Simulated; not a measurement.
# The Al2Se2 bilayer (AB) under a gate, part 3 of 3

Wanted: Fermi level and gate voltage of the Al2Se2 bilayer (AB) as it is charged.

Plane-wave DFT, PBE-D3(BJ), built-in PAW.

So far. Step 8 (Gated layer, added electrons -1×10¹³ per cm², start …): Against the uncharged case this takes -1.56 V.

**9. Gated layer, added electrons -3×10¹³ per cm², start atoms**

Contents of input.yaml:

```yaml
crystal:
  lattice:
    - [3.7326290287, 0.0, 0.0]
    - [-1.8663145143, 3.2325515617, 0.0]
    - [0.0, 0.0, 55.2579602178]
  atoms:
    - { symbol: Se, position: [0.3333333333, 0.6666666667, 0.3818454376] }
    - { symbol: Al, position: [0.0, 0.0, 0.4031025217] }
    - { symbol: Al, position: [0.0, 0.0, 0.4494952506] }
    - { symbol: Se, position: [0.3333333333, 0.6666666667, 0.4707042898] }
    - { symbol: Se, position: [0.6666666667, 0.3333333333, 0.5292955949] }
    - { symbol: Al, position: [0.3333333333, 0.6666666667, 0.5505100308] }
    - { symbol: Al, position: [0.3333333333, 0.6666666667, 0.5968976415] }
    - { symbol: Se, position: [0.6666666667, 0.3333333333, 0.6181545624] }
  periodic: [true, true, false]
  symmetry: { detect: true }
total_charge: 0.036198
kpoints:
  mp_grid: { grid: [42, 42, 1] }
hamiltonian:
  xc: pbe
  dispersion: d3bj
scf:
  occupations: { method: fermi_dirac, width: 0.02585 }
  convergence: { dr2_threshold: 1.0e-10 }
output:
  forces: true
  eigenvalues: true
  write_potential: true
  write_density: true
  volumetric_format: npy
external_charges:
  - { charge: 0, barrier: 10, axis: 3, height: 37.658, sigma: 0.25 }
  - { charge: -0.036198, axis: 3, height: 39.158, sigma: 0.5 }
```

On the command line:

```console
$ dft run input.yaml --threads 4 --pin off --max-ram 16384MiB --backend cpu --events-out ev --progress --plain --runs-dir out
```

Numbers of over 12 decimals in the logs are rounded to 6 here.

What it wrote:

```text
[...]
Crystal: 8 atoms, lattice volume = 666.738 Å³
Basis set: ecut = 420 eV, 13073 PW (Γ), exchange–correlation on 50×50×750 points (8 copies of the dense FFT grid, shifted against one another)
Bands: 46, of which v1, the nominal top of the filled ones, is band 38 counted from 1 (37 counted from 0)
Symmetry: 6 space group operations
[...]
k-points: 169 of 1764 (time reversal used)
[...]
--- Band table (eV; the first three rows and the last of 169) ---
  k-point 0: bands = [... 34 lower, -7.4208, -7.3761, -7.3761, -6.6619, -4.0760, -3.6095, -3.3840, -3.1228, ... 4 higher]
  k-point 1: bands = [... 34 lower, -7.4250, -7.3846, -7.3803, -6.6557, -4.0315, -3.5692, -3.3426, -3.0811, ... 4 higher]
  k-point 2: bands = [... 34 lower, -7.5578, -7.4097, -7.3238, -6.6417, -3.9078, -3.4567, -3.2273, -2.9651, ... 4 higher]
  k-point 168: bands = [... 34 lower, -8.5691, -8.2571, -8.0307, -7.7458, -4.9933, -4.7726, -2.9551, -2.8125, ... 4 higher]
[key lines of the parts left out:]
SCF converged after 16 iterations
Free energy (F): -24033.770543 eV
Fermi energy:    -6.576695 eV
```

Elapsed: 4.8 min, on 4 threads of Arm Neoverse V1, shared host; peak memory 3.4 GiB; 19 min of CPU time.

Against the uncharged case this takes -3.10 V.

**10. Gated layer, added electrons -6×10¹³ per cm²**

input.yaml, as its differences from that of step 9:

```diff
@@ -16,5 +16,8 @@
   symmetry: { detect: true }
-total_charge: 0.036198
+total_charge: 0.072395
 kpoints:
   mp_grid: { grid: [42, 42, 1] }
+  band_path:
+    path: [[0, 0, 0], [0.5, 0, 0], [0.33333333, 0.33333333, 0], [0, 0, 0]]
+    npoints: 16
 hamiltonian:
@@ -28,2 +31,3 @@
   eigenvalues: true
+  dos: { projected: true, e_range: [-3, 3], de: 0.01 }
   write_potential: true
@@ -31,4 +35,5 @@
   volumetric_format: npy
+  elf: true
 external_charges:
   - { charge: 0, barrier: 10, axis: 3, height: 37.658, sigma: 0.25 }
-  - { charge: -0.036198, axis: 3, height: 39.158, sigma: 0.5 }
+  - { charge: -0.072395, axis: 3, height: 39.158, sigma: 0.5 }
```

What it wrote:

```text
[...]
Crystal: 8 atoms, lattice volume = 666.738 Å³
Basis set: ecut = 420 eV, 13073 PW (Γ), exchange–correlation on 50×50×750 points (8 copies of the dense FFT grid, shifted against one another)
Bands: 46, of which v1, the nominal top of the filled ones, is band 38 counted from 1 (37 counted from 0)
Symmetry: 6 space group operations
[...]
k-points: 169 of 1764 (time reversal used)
[...]
--- Band table (eV; the first three rows and the last of 169) ---
  k-point 0: bands = [... 34 lower, -8.5379, -8.3352, -8.3352, -7.7206, -5.2170, -4.6767, -4.5457, -4.1222, ... 4 higher]
  k-point 1: bands = [... 34 lower, -8.5003, -8.3821, -8.3437, -7.7142, -5.1732, -4.6358, -4.5045, -4.0807, ... 4 higher]
  k-point 2: bands = [... 34 lower, -8.5164, -8.4432, -8.3689, -7.6999, -5.0511, -4.5218, -4.3897, -3.9649, ... 4 higher]
  k-point 168: bands = [... 34 lower, -9.7330, -9.2366, -9.1998, -8.7934, -6.1609, -5.8120, -4.1006, -3.9716, ... 4 higher]
[key lines of the parts left out:]
SCF converged after 19 iterations
Free energy (F): -24033.455957 eV
Fermi energy:    -7.654326 eV
```

It took 5.8 min on 4 threads; peak memory 3.4 GiB; 23 min of CPU time.

Against the uncharged case this takes -5.35 V.

**11. Gated layer, added electrons -10×10¹³ per cm²**

input.yaml, as its differences from that of step 10:

```diff
@@ -16,3 +16,3 @@
   symmetry: { detect: true }
-total_charge: 0.072395
+total_charge: 0.120659
 kpoints:
@@ -38,2 +38,2 @@
   - { charge: 0, barrier: 10, axis: 3, height: 37.658, sigma: 0.25 }
-  - { charge: -0.072395, axis: 3, height: 39.158, sigma: 0.5 }
+  - { charge: -0.120659, axis: 3, height: 39.158, sigma: 0.5 }
```

What it wrote:

```text
[...]
Crystal: 8 atoms, lattice volume = 666.738 Å³
Basis set: ecut = 420 eV, 13073 PW (Γ), exchange–correlation on 50×50×750 points (8 copies of the dense FFT grid, shifted against one another)
Bands: 46, of which v1, the nominal top of the filled ones, is band 38 counted from 1 (37 counted from 0)
Symmetry: 6 space group operations
[...]
k-points: 169 of 1764 (time reversal used)
[...]
--- Band table (eV; the first three rows and the last of 169) ---
  k-point 0: bands = [... 34 lower, -10.0421, -9.6650, -9.6650, -9.1486, -6.7446, -6.1484, -6.0779, -5.4820, ... 4 higher]
  k-point 1: bands = [... 34 lower, -10.0060, -9.7117, -9.6735, -9.1421, -6.7012, -6.1070, -6.0372, -5.4407, ... 4 higher]
  k-point 2: bands = [... 34 lower, -9.9533, -9.8420, -9.6988, -9.1275, -6.5804, -5.9912, -5.9236, -5.3259, ... 4 higher]
  k-point 168: bands = [... 34 lower, -11.2749, -10.7450, -10.5736, -10.2319, -7.7053, -7.2430, -5.6308, -5.5090, ... 4 higher]
[key lines of the parts left out:]
SCF converged after 22 iterations
Free energy (F): -24032.918682 eV
Fermi energy:    -9.098799 eV
```

Run time: 6.4 min. Hardware: 4 threads; peak memory 3.4 GiB.

Against the uncharged case this takes -8.34 V.

**12. The series together**

This step: plane-wave DFT, PBE-D3(BJ), built-in PAW; charging by gates.

The potential behind each gate is read from every run and counted from the uncharged case.

Voltage on the gate against the layer's Fermi level, from the uncharged case. The gate voltage by added electrons:

```csv
added electrons (10¹³ per cm²),gate voltage (V)
-10.00,-8.34
-6.00,-5.35
-3.00,-3.10
-1.00,-1.56
0.00,0
1.00,1.55
3.00,3.04
6.00,5.19
10.00,7.94
```

Charge step over voltage step between neighbouring densities. Table of total capacitance by added electrons:

```csv
added electrons (10¹³ per cm²),total capacitance (µF/cm²)
-8.00,2.14
-4.50,2.13
-2.00,2.08
-0.50,1.03
0.50,1.04
2.00,2.15
4.50,2.24
8.00,2.33
```

Work function of the face away from the gate. Work function of the far face against added electrons:

```csv
added electrons (1e13 /cm²),work function of the far face (eV)
-10.00,5.16
-6.00,5.26
-3.00,5.36
-1.00,5.44
0.00,4.73
1.00,4.00
3.00,4.03
6.00,4.06
10.00,4.08
```

By hand: 10¹³ electrons per cm² are 0.001 e/Å², which by Gauss's law end a field of 0.181 V/Å. At 10×10¹³ holes per cm² the field towards a gate is 1.810 V/Å, which over the 5 Å from the outer atoms would drop 9.05 V; the run needs 8.34 V.

**13. Varying the input**

This step: plane-wave DFT, PBE-D3(BJ), built-in PAW.

A run with a changed input: it repeats the earlier run at 1 × 10¹³ added electrons per cm² with accuracy to low and kpoints.mp_grid.shift to [0.5, 0.5, 0.0].

input.yaml, the sections that differ from step 11:

```yaml
total_charge: -0.012066
kpoints:
  mp_grid: { grid: [42, 42, 1], shift: [0.5, 0.5, 0.0] }
output:
  forces: true
  eigenvalues: true
  write_potential: true
  write_density: true
  volumetric_format: npy
external_charges:
  - { charge: 0, barrier: 10, axis: 3, height: 37.658, sigma: 0.25 }
  - { charge: 0.012066, axis: 3, height: 39.158, sigma: 0.5 }
accuracy: low
# crystal, hamiltonian, scf: as in step 11
```

What it wrote:

```text
Warning: crystal.symmetry: narrowed to the stabiliser of the k-point mesh — unitary ops 6 → 2; excluded 4 operations that carry a point of the 42×42×1 mesh (shift [0.5, 0.5, 0]) off the mesh (the run samples exactly the mesh kpoints.mp_grid names, as under crystal.symmetry.detect: false, and its converged state has the mesh's symmetry, not the crystal's; ε∞, the Born charges and the force constants of a linear response (`dielectric:` by the response, `phonons.method: dfpt`) are averaged over those of the crystal's operations that the state keeps within a tolerance, where `mesh_tensors`, `unaveraged_element` or `gamma_mean_max_change_ev_ang2` stands beside them; [rest of the remark cut]
[...]
Crystal: 8 atoms, lattice volume = 666.738 Å³
Basis set: ecut = 420 eV, 13073 PW (Γ), exchange–correlation on 50×50×750 points (8 copies of the dense FFT grid, shifted against one another)
Bands: 47, of which v1, the nominal top of the filled ones, is band 38 counted from 1 (37 counted from 0)
Symmetry: 2 space group operations
k-points: 462 of 1764 (time reversal used)
[...]
SCF iter   1: F=—  HF=-24034.653435 eV  |F-HF|=—  |Δ(HF+E_count)|=         —  Δρ=1.80e-2  dr2=2.61e0  ethr=3.10e-3  ⟨swp⟩=15.2  Hψ=136949  notcnv=0  defer=5
[...]
SCF iter  15: F=-24034.051074 eV  HF=-24034.051074 eV  |F-HF|=2.69e-10  |Δ(HF+E_count)|=  1.96e-10  Δρ=1.67e-8  dr2=4.12e-12  ethr=1.00e-12  ⟨swp⟩=25.1  Hψ=162852  notcnv=0
SCF 1 converged in 15 iterations: F = -24034.051074 eV  dr2 = 4.12e-12
[...]
SCF converged after 15 iterations
Free energy (F): -24034.051074 eV
[...]
Internal energy: -24034.050156 eV  (E = F + TS)
E sigma→0 (E₀):  -24034.050615 eV
Entropy (-TS):   -0.000918 eV (-0.115 meV/atom)
Fermi energy:    -3.575838 eV
[...]
--- Forces (eV/Å), atoms and charges each counted from 1 ---
  atom   1  Se     0.00000118    -0.00000068     0.00188098
  atom   2  Al    -0.00000123     0.00000071    -0.00020952
  atom   3  Al    -0.00000114     0.00000066    -0.00720451
  atom   4  Se     0.00000123    -0.00000071     0.00660088
  atom   5  Se     0.00000115    -0.00000066     0.01467627
  atom   6  Al    -0.00000121     0.00000070    -0.01030712
  atom   7  Al    -0.00000111     0.00000064    -0.03279702
  atom   8  Se     0.00000111    -0.00000064     0.02005515
  external charge   1     0.00000000     0.00000000     0.00839661
  external charge   2     0.00000000     0.00000000    -0.00109127
  max |Σ_I F_I| component, the external charges' with the atoms': 4.53e-7 eV/Å
--- Band table (eV; the first three rows and the last of 462) ---
  k-point 0: bands = [... 34 lower, -6.1118, -6.0802, -5.9364, -5.2426, -2.5676, -2.1862, -1.8231, -1.7371, ... 5 higher]
  k-point 1: bands = [... 34 lower, -6.1611, -6.1006, -5.8799, -5.2297, -2.4607, -2.0923, -1.7249, -1.6385, ... 5 higher]
  k-point 2: bands = [... 34 lower, -6.1973, -6.1361, -5.8299, -5.2147, -2.2909, -1.9428, -1.5719, -1.4850, ... 5 higher]
  k-point 461: bands = [... 34 lower, -7.1728, -7.1052, -6.5215, -6.3714, -3.5586, -3.3822, -2.4159, -2.2496, ... 5 higher]
```

Wall time 13 min (4 threads); peak memory 7.8 GiB; 52 min of CPU time.

```csv
quantity,this run,earlier run,difference
"potential beyond the upper barrier and gate, less the barrier, from the Fermi level (eV)",3.149,3.149,0
```

Nothing in the table moves by 0.01 in its unit.

The change did no harm here.

**14. The same run with other settings: scf.mixing.preconditioner = "none"**

Another changed input: it repeats the earlier run at 1 × 10¹³ added electrons per cm² with scf.mixing.preconditioner to none.

input.yaml, as its differences from that of step 13:

```diff
@@ -18,3 +18,3 @@
 kpoints:
-  mp_grid: { grid: [42, 42, 1], shift: [0.5, 0.5, 0.0] }
+  mp_grid: { grid: [42, 42, 1] }
 hamiltonian:
@@ -25,2 +25,3 @@
   convergence: { dr2_threshold: 1.0e-10 }
+  mixing: { preconditioner: none }
 output:
@@ -34,2 +35 @@
   - { charge: 0.012066, axis: 3, height: 39.158, sigma: 0.5 }
-accuracy: low
```

What it wrote:

```text
[...]
Crystal: 8 atoms, lattice volume = 666.738 Å³
Basis set: ecut = 420 eV, 13073 PW (Γ), exchange–correlation on 50×50×750 points (8 copies of the dense FFT grid, shifted against one another)
Bands: 47, of which v1, the nominal top of the filled ones, is band 38 counted from 1 (37 counted from 0)
Symmetry: 6 space group operations
[...]
k-points: 169 of 1764 (time reversal used)
[...]
SCF iter   1: F=—  HF=-24034.653351 eV  |F-HF|=—  |Δ(HF+E_count)|=         —  Δρ=1.80e-2  dr2=2.61e0  ethr=3.10e-3  ⟨swp⟩=15.3  Hψ=50115  notcnv=0  defer=3
[...]
SCF iter  16: F=-24034.051073 eV  HF=-24034.051073 eV  |F-HF|=1.71e-10  |Δ(HF+E_count)|=  1.09e-10  Δρ=4.54e-8  dr2=3.65e-11  ethr=1.00e-12  ⟨swp⟩=7.3  Hψ=40756  notcnv=0
SCF 1 converged in 16 iterations: F = -24034.051073 eV  dr2 = 3.65e-11
[...]
SCF converged after 16 iterations
Free energy (F): -24034.051073 eV
[...]
Internal energy: -24034.050155 eV  (E = F + TS)
E sigma→0 (E₀):  -24034.050614 eV
Entropy (-TS):   -0.000918 eV (-0.115 meV/atom)
Fermi energy:    -3.575835 eV
[...]
--- Forces (eV/Å), atoms and charges each counted from 1 ---
  atom   1  Se    -0.00000000     0.00000000     0.00188097
  atom   2  Al     0.00000000    -0.00000000    -0.00021072
  atom   3  Al     0.00000000    -0.00000000    -0.00720487
  atom   4  Se    -0.00000000     0.00000000     0.00660230
  atom   5  Se    -0.00000000     0.00000000     0.01467485
  atom   6  Al     0.00000000    -0.00000000    -0.01030699
  atom   7  Al     0.00000000    -0.00000000    -0.03279714
  atom   8  Se    -0.00000000     0.00000000     0.02005599
  external charge   1     0.00000000     0.00000000     0.00839661
  external charge   2     0.00000000     0.00000000    -0.00109127
  max |Σ_I F_I| component, the external charges' with the atoms': 2.64e-7 eV/Å
--- Band table (eV; the first three rows and the last of 169) ---
  k-point 0: bands = [... 34 lower, -6.0741, -6.0741, -5.9707, -5.2475, -2.6016, -2.2160, -1.8543, -1.7684, ... 5 higher]
  k-point 1: bands = [... 34 lower, -6.1239, -6.0822, -5.9282, -5.2411, -2.5564, -2.1764, -1.8129, -1.7268, ... 5 higher]
  k-point 2: bands = [... 34 lower, -6.1666, -6.1062, -5.8690, -5.2266, -2.4306, -2.0657, -1.6974, -1.6109, ... 5 higher]
  k-point 168: bands = [... 34 lower, -7.0158, -6.9677, -6.4358, -6.4085, -3.4847, -3.3760, -1.4467, -1.3328, ... 5 higher]
```

The job ended after 5.3 min (4 threads; peak memory 3.4 GiB; 21 min of CPU time).

Numbers from this step:

* energy at zero smearing: -24034.0506 eV
* potential beyond the upper barrier and gate, less the barrier, from the Fermi level: 3.149 eV

```csv
quantity,this run,earlier run,difference
"potential beyond the upper barrier and gate, less the barrier, from the Fermi level (eV)",3.149,3.149,0
```

Nothing in the table moves by 0.01 in its unit. The run took 16 SCF cycles against 15.

**15. Outcome**

```json
{
 "gap with uncharged gates": "1.65 eV",
 "gate voltage at 10×10¹³ holes per cm²": "-8.34 V",
 "gate voltage at 10×10¹³ electrons per cm²": "+7.94 V",
 "total capacitance near 8×10¹³ holes per cm²": "2.14 µF/cm²"
}
```

Putting 10×10¹³ holes per cm² on the layer takes -8.34 V on the gate; how far the Fermi level moves against the bands is taken for single layers without spin and with an even electron count alone. Between the first holes and the first electrons the voltage runs over 3.10 V: the drop across the plates for that charge, plus the way of the Fermi level through the region of the 1.65 eV gap. The zero of the voltage lies where the smearing puts the uncharged Fermi level. Plates 5 Å apart would give 1.77 µF/cm² in vacuum; the computed total runs from 1.0 to 2.33 µF/cm². A value over that of the plates means that the screening charge has its centre outside the outer atoms; a low density of states works the other way. Few carriers sample few k-points, so the slopes at the lowest densities depend on the mesh and on the temperature. The gates are charged sheets behind model barriers, not atoms. Spin-orbit coupling is left out.

[Logs are printed without paths, hosts, clocks, repeated set-up lines and the standing remarks that a program may print on its own settings, such as how far it seeks lower states.]

[Hosts, paths, dates, database ids (printed as entryN), source tags and the programs' standing remarks are cut or masked in the printed files.]

[Maps of the electrostatic potential energy from the program leave out the sawtooth potential of an applied field or a dipole correction, so their vacuum need not be flat; planar profiles and work functions include it.]
